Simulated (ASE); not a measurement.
Total g(r) from a molecular-dynamics run. Level of theory: the machine-learned potential CHGNet 0.3.0 (ASE).

(r (Å), g(r)): (1.02, 0.00); (1.14, 0.00); (1.26, 0.00); (1.38, 0.00); (1.50, 0.00); (1.62, 0.00); (1.74, 0.00); (1.86, 0.00); (1.98, 0.07); (2.10, 0.70); (2.22, 1.91); (2.34, 2.49); (2.46, 2.25); (2.58, 1.28); (2.70, 0.52); (2.82, 0.18); (2.94, 0.19); (3.06, 0.58); (3.18, 1.48); (3.30, 2.25); (3.42, 2.35); (3.54, 1.66); (3.66, 0.85); (3.78, 0.49); (3.90, 0.57); (4.02, 0.82); (4.14, 0.98); (4.26, 0.83); (4.38, 0.54); (4.50, 0.41); (4.62, 0.49); (4.74, 0.62)

Problem. Which system gave this curve?
(A) Mo (bcc), crystal, 304 K
(B) ZrC (rock salt; ideal stoichiometry), crystal, 1857 K
(C) BP (zinc blende), crystal, 303 K
(D) Cu2O (Pn-3m), crystal, 319 K

Solution. B, ZrC (rock salt; ideal stoichiometry), crystal, 1857 K
